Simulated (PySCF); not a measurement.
Gas-phase reaction: 2 c-Si3H6 + 5 SiCl3 = 4 H3SiSiCl3 + 3 SiCl

Energies from PySCF (xtb for GFN2), thermal terms from the rigid-rotor harmonic-oscillator model, ideal gas at 1 bar. † marks an energy on the PBE0/def2-TZVP geometry and frequencies; other levels use their own. CCSD(T) freezes the core. Open shells (unrestricted): SiCl3 (multiplicity 2), SiCl (multiplicity 2); the rest are closed-shell singlets. GFN2 has no spin-polarisation term. Spin-orbit splitting is ignored; it lowers the true energy and changes the entropy of SiCl. c-Si3H6, H3SiSiCl3: computed as isolated molecules; such fragments, hydroxides, amides, oligomers or adducts are transient or little studied in the gas. CCSD(T) isn't extrapolated to the basis-set limit.

PBE/def2-SVP gives ΔH°(298 K) = -165 kJ.

Task: What do PBE/def2-TZVP†, GFN2-xTB, CCSD(T)/def2-SVP† give?

Result: PBE/def2-TZVP†: -154 kJ; GFN2-xTB: -535 kJ; CCSD(T)/def2-SVP†: -291 kJ. For scale, ΔH°(298 K) is -165 kJ at this level, -288 kJ at ωB97M-V/def2-TZVP†, and runs from -535 to -128 kJ over the 19 levels computed († marks an energy on the PBE0/def2-TZVP geometry).
